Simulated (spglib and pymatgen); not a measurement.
Li2MnF6: a form to analyse

Space group P4₂/mnm (No. 136); a = 4.5369 Å, b = 4.5369 Å, c = 8.7034 Å, α = 90.00°, β = 90.00°, γ = 90.00°

| atom | site | symmetry | x | y | z |
|---|---|---|---|---|---|
| Li | 4e | 2.mm | 0.0000 | 0.0000 | 0.3376 |
| Mn | 2a | m.mm | 0.0000 | 0.0000 | 0.0000 |
| F | 8j | ..m | 0.3081 | 0.3081 | 0.3469 |
| F | 4f | m.2m | 0.2829 | 0.2829 | 0.0000 |

Question: Which lines does a powder of this crystal give with Cu Kα radiation (λ = 1.54184 Å)?

Answer: Simulated powder pattern, Cu Kα, λ = 1.54184 Å (kinematic, ideal powder, no thermal factors, no anomalous dispersion; the 30 strongest lines at most, above 1 %, up to 2θ = 90°):

```csv
2θ (°),I/Imax (%),hkl
20.41,36,(002)
22.10,100,(101)
27.81,49,(110)
34.74,21,(112)
36.77,7.0,(103)
39.74,2.1,(200)
41.99,51,(113)
44.66,16,(210)
45.07,5.2,(202)
45.93,16,(211)
50.70,5.3,(114)
55.25,35,(213)
56.64,4.2,(105)
57.45,17,(220)
58.81,5.5,(204)
61.62,6.4,(222)
64.21,8.0,(006)
68.91,5.8,(312)
70.18,19,(303)
71.36,5.0,(116)
71.40,5.5,(215)
73.66,4.4,(313)
76.49,4.7,(321)
80.02,2.4,(107)
80.13,4.6,(314)
81.58,2.6,(216)
84.95,2.2,(305)
85.64,2.3,(400)
88.95,3.0,(410)
89.24,2.3,(402)
```

Structure: Materials Project mp-754966, relaxed with DFT. By spglib and pymatgen, symprec 0.01 Å.
